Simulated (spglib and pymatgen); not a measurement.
Space group P6₃mc (No. 186); a = b = 9.7927 Å, c = 7.6347 Å, α = β = 90.00°, γ = 120.00°

```json
[
 {"atom": "K", "site": "6c", "symmetry": ".m.", "x": "0.1471", "y": "0.2943", "z": "0.4553"},
 {"atom": "K", "site": "6c", "symmetry": ".m.", "x": "0.0557", "y": "0.5279", "z": "0.1344"},
 {"atom": "Zn", "site": "2b", "symmetry": "3m.", "x": "0.6667", "y": "0.3333", "z": "0.2491"},
 {"atom": "S", "site": "2b", "symmetry": "3m.", "x": "0.3333", "y": "0.6667", "z": "0.4327"},
 {"atom": "S", "site": "6c", "symmetry": ".m.", "x": "0.3958", "y": "0.1979", "z": "0.3474"}
]
```

The cell is strained by -3 % along [001]; perpendicular directions and fractional coordinates are kept.

What space group results, and how do the sites split?

Hexagonal, point group 6mm (order 12, from 12), Pearson symbol hP22. Sites in one of the equivalent settings:

Space group P6₃mc (No. 186); a = 9.7927 Å, b = 9.7927 Å, c = 7.4057 Å, α = 90.00°, β = 90.00°, γ = 120.00°

```
atom  site  symmetry       x       y       z
----  ----  --------  ------  ------  ------
K       6c       .m.  0.1471  0.2943  0.4553
K       6c       .m.  0.0557  0.5279  0.1344
Zn      2b       3m.  0.6667  0.3333  0.2491
S       2b       3m.  0.3333  0.6667  0.4327
S       6c       .m.  0.3958  0.1979  0.3474
```

Structure: Materials Project mp-1147618, relaxed with DFT. Analysis: spglib and pymatgen, 0.01 Å.
